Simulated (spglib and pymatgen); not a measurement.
Space group R-3m, hexagonal axes (No. 166); a = 3.690 Å, b = 3.690 Å, c = 18.222 Å, α = 90.00°, β = 90.00°, γ = 120.00°

```tsv
atom	site	symmetry	x	y	z
Mn	3a	-3m	0.0000	0.0000	0.0000
Cl	6c	3m	0.0000	0.0000	0.2572
```

### Question
Which reflections appear in the electron diffraction pattern down [001]?

### Answer
one of each Friedel pair, out to 0.94 1/Å (kinematic intensities, thin crystal, no double diffraction; above 0.5 % of the strongest):

```json
[
 {"hkl": "2 -1 0", "g (1/Å)": "0.542", "d (Å)": "1.845", "I (%)": "100"},
 {"hkl": "110", "g (1/Å)": "0.542", "d (Å)": "1.845", "I (%)": "100"},
 {"hkl": "1 -2 0", "g (1/Å)": "0.542", "d (Å)": "1.845", "I (%)": "100"},
 {"hkl": "300", "g (1/Å)": "0.939", "d (Å)": "1.065", "I (%)": "24"},
 {"hkl": "3 -3 0", "g (1/Å)": "0.939", "d (Å)": "1.065", "I (%)": "24"},
 {"hkl": "030", "g (1/Å)": "0.939", "d (Å)": "1.065", "I (%)": "24"}
]
```

Structure: Materials Project mp-28233, relaxed with DFT. Analysis: spglib and pymatgen, 0.01 Å.
